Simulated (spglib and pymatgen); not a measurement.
Cs₂YAgF₆: one structure

The cell below is in an arbitrary setting: basis, origin, orientation and order of atoms are not standard.

```
Cs2YAgF6
1.0
    0.00000    -4.70508     4.70508
    4.70508     0.00000     4.70508
    0.00000     0.00000     9.41015
Ag Cs F Y
1 2 6 1
Direct
  0.70110   0.95115   0.65998
  0.20110   0.45115   0.90998
  0.20110   0.45115   0.40998
  0.70110   0.48461   0.39325
  0.70110   0.95115   0.39325
  0.70110   0.41769   0.92671
  0.23456   0.95115   0.39325
  0.70110   0.95115   0.92671
  0.16764   0.95115   0.92671
  0.70110   0.95115   0.15998
```

Question: Determine the space group and list the independent atoms.

Answer: Cubic, point group m-3m, Pearson symbol cF40; the primitive cell holds 10 atoms. Sites, in one of the equivalent choices of origin:

Space group Fm-3m (No. 225); a = 9.410 Å, b = 9.410 Å, c = 9.410 Å, α = 90.00°, β = 90.00°, γ = 90.00°

| atom | site | symmetry | x | y | z |
|---|---|---|---|---|---|
| Cs | 8c | -43m | 0.2500 | 0.2500 | 0.2500 |
| Y | 4b | m-3m | 0.5000 | 0.5000 | 0.5000 |
| Ag | 4a | m-3m | 0.0000 | 0.0000 | 0.0000 |
| F | 24e | 4m.m | 0.0000 | 0.0000 | 0.2667 |

Coordinates from mp-1110987 of the Materials Project (computed, not measured). Worked out with spglib and pymatgen to 0.01 Å.
